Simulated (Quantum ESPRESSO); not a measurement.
```yaml
crystal:
  lattice:
    - [0.00000, 4.67364, 4.67364]
    - [4.67364, 0.00000, 4.67364]
    - [4.67364, 4.67364, 0.00000]
  atoms:
    - { symbol: K, position: [0.75000, 0.75000, 0.75000] }
    - { symbol: K, position: [0.25000, 0.25000, 0.25000] }
    - { symbol: Sc, position: [0.00000, 0.00000, 0.00000] }
    - { symbol: Tl, position: [0.50000, 0.50000, 0.50000] }
    - { symbol: F, position: [0.78260, 0.21740, 0.21740] }
    - { symbol: F, position: [0.21740, 0.78260, 0.78260] }
    - { symbol: F, position: [0.21740, 0.78260, 0.21740] }
    - { symbol: F, position: [0.78260, 0.21740, 0.78260] }
    - { symbol: F, position: [0.21740, 0.21740, 0.78260] }
    - { symbol: F, position: [0.78260, 0.78260, 0.21740] }
```
The geometry is a computed Materials Project entry, not a measured one. It is K2ScTlF6 in Fm-3m; whether this form has been observed was not checked. Stability against distortions was not tested. The run has no spin polarisation.

A lattice sum over point charges, one formal value an element (K +1, Sc +3, Tl +1, F -1), with no Sternheimer factor, costs far less than a self-consistent run. Taken along the main axis of each site's self-consistent tensor, it gives:

| site | V along that axis, point charges (a.u.) |
|---|---|
| F (atoms 5, 6, 7, 8, 9, 10) | 0.090 |

Q: How do the values of a PBE PAW density (pw.x of a modified build of Quantum ESPRESSO, JTH datasets) with the all-electron reconstruction of Petrilli and co-workers compare?

A: 
```csv
site,"Vzz, PAW (a.u.)",PAW over point charges
F,0.244,2.7
```
  Cores are frozen. Against all-electron runs on small test molecules, this scheme's |Vzz| missed by −6 to +4 % (−29 % in KF) on F.
